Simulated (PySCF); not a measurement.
Gas-phase reaction: 3 BHCl2 → 2 BCl2 + Cl2 + BH3

Method: PySCF energies plus ideal-gas RRHO corrections (1 bar). † marks an energy on the PBE0/def2-TZVP geometry and frequencies; other levels use their own. MP2 and CCSD(T) freeze the core. 6-31G* has spherical d functions here. Open shells (unrestricted): BCl2 (multiplicity 2); the rest are closed-shell singlets. B3LYP is the form with VWN-RPA correlation. MP2 isn't extrapolated to the basis-set limit; its ΔH°(298 K) is 850.1 kJ in def2-SVP and 818.2 kJ in def2-TZVPP. CCSD(T) isn't extrapolated to the basis-set limit; its ΔH°(298 K) is 827.2 kJ in def2-SVP and 793.9 kJ in def2-TZVPP. The harmonic model lacks anharmonicity and excited electronic states, which grow with temperature; levels with a mode under 35 cm⁻¹ are left out.

ΔH° and ΔS° at 298 K: B3LYP/6-31G* 793 kJ, 149 J/K; B3LYP/def2-TZVP† 761 kJ, 148 J/K; BLYP/def2-TZVP† 740 kJ, 148 J/K; CCSD(T)/def2-TZVPP† 794 kJ, 148 J/K; HF/def2-TZVP† 700 kJ, 148 J/K; MP2/def2-TZVPP† 818 kJ, 148 J/K.

Problem. With the heat capacities included, give log10 K (1 bar) at 600, 1000, 1200, 1400, 2000 K from B3LYP/6-31G*, B3LYP/def2-TZVP†, BLYP/def2-TZVP†, CCSD(T)/def2-TZVPP†, HF/def2-TZVP†, MP2/def2-TZVPP†.

Solution. 
```tsv
T (K)	B3LYP/6-31G*	B3LYP/def2-TZVP†	BLYP/def2-TZVP†	CCSD(T)/def2-TZVPP†	HF/def2-TZVP†	MP2/def2-TZVPP†
600	-61.2	-58.5	-56.7	-61.3	-53.2	-63.5
1000	-33.6	-32.0	-30.9	-33.7	-28.8	-35.0
1200	-26.7	-25.4	-24.5	-26.8	-22.7	-27.9
1400	-21.8	-20.7	-19.9	-21.9	-18.4	-22.8
2000	-13.0	-12.3	-11.7	-13.1	-10.7	-13.8
```
